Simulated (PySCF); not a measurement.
Gas-phase reaction: 4 SiF3 + 2 C4H10 (n-butane) ⇌ (CH3)2Si + 3 SiF4 + 2 C3H7 (i-propyl)

Method: PySCF energies (xtb for GFN2) plus ideal-gas RRHO corrections (1 bar). S°(298 K) at PBE0/def2-TZVP differs from the NASA 1993 table for C4H10 (n-butane) (-9 J/mol/K); whether the harmonic model or the table's entry is off was not settled. † marks an energy on the PBE0/def2-TZVP geometry and frequencies; other levels use their own. CCSD(T) freezes the core. 6-31G* has spherical d functions here. Open shells (unrestricted): SiF3 (multiplicity 2), C3H7 (i-propyl) (multiplicity 2); the rest are closed-shell singlets. GFN2 has no spin-polarisation term. B3LYP is the form with VWN-RPA correlation. No R ln 2 is added for the mirror-image form of (CH3)2Si. (CH3)2Si: computed as isolated molecules; such fragments, hydroxides, amides, oligomers or adducts are transient or little studied in the gas. CCSD(T) isn't extrapolated to the basis-set limit. The harmonic model lacks anharmonicity and excited electronic states, which grow with temperature; levels with a mode under 35 cm⁻¹ are left out. Internal rotation in C4H10 (n-butane), (CH3)2Si, C3H7 (i-propyl) is treated as a harmonic vibration of one conformer, which makes the entropy rough.

```tsv
level	ΔE electronic, kJ	ΔH°(298 K), kJ	ΔS°(298 K), J/K	ΔG°(2500 K), kJ
B3LYP/6-31G*	-229	-256	4	-324
CCSD(T)/def2-SVP†	-224	-252	4	-323
GFN2-xTB	-153	-179	39	-331
HF/6-31G*	-243	-272	4	-345
PBE/def2-SVP	-169	-197	4	-269
PBE0/def2-TZVP	-205	-233	4	-304
```
ΔH° is lowest at HF/6-31G* and highest at GFN2-xTB. No reference value is set beside these.
